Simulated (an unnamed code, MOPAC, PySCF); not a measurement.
Isomers of C2H6O2Si: 1 is O=C(O)C[SiH3], 2 is O(C)[SiH2]C=O; one conformer of each (the lowest of an xTB search), B3LYP-D3(BJ)/def2-TZVP minima.
Isomer 1 (charge 0, multiplicity 1, Z-matrix in Å and degrees):
```
C
H 1 1.0895
H 1 1.0905 2 109.60
C 1 1.4938 2 108.48 3 120.80
O 4 1.2041 1 125.80 2 28.26
O 4 1.3573 5 122.29 1 -178.03
H 6 0.9700 4 106.74 5 0.43
Si 1 1.8992 2 107.97 3 -117.29
H 8 1.4785 1 109.82 2 -61.15
H 8 1.4790 9 109.75 1 121.08
H 8 1.4805 9 109.69 10 120.37
```
Isomer 2 (charge 0, multiplicity 1):
| atom | x (Å) | y (Å) | z (Å) |
|---|---|---|---|
| C | 1.9131 | 0.2757 | 0.6707 |
| O | 0.5189 | 0.5148 | 0.5468 |
| Si | -0.5574 | -0.5011 | -0.1635 |
| C | -2.2628 | 0.3680 | -0.0156 |
| O | -3.2603 | -0.1530 | -0.4596 |
| H | 2.3573 | 1.1266 | 1.1857 |
| H | 2.3847 | 0.1730 | -0.3113 |
| H | 2.1080 | -0.6296 | 1.2535 |
| H | -0.2488 | -0.7234 | -1.5972 |
| H | -0.6201 | -1.8133 | 0.5252 |
| H | -2.3328 | 1.3621 | 0.4846 |

No zero-point or thermal terms.

Rows in 3-21G, 6-31G* carry no dispersion term and start afresh at each structure (6-31G* with six Cartesian d functions). The state that PM3 reach isn't checked.

Codes used: unnamed code; MOPAC for PM3 (differences of heats of formation); PySCF for 3-21G rows, 6-31G* rows. Values without a source in brackets are computed.

Q: One of these levels gives -7.89 kcal/mol for the electronic energy of isomer 2 less that of isomer 1. Which?
(A) HF/6-31G*
(B) B3LYP/3-21G
(C) PM3
(D) r2SCAN/def2-TZVPP

A: C, PM3. The others give 9.76 (HF/6-31G*), 15.77 (r2SCAN/def2-TZVPP), 11.07 (B3LYP/3-21G)
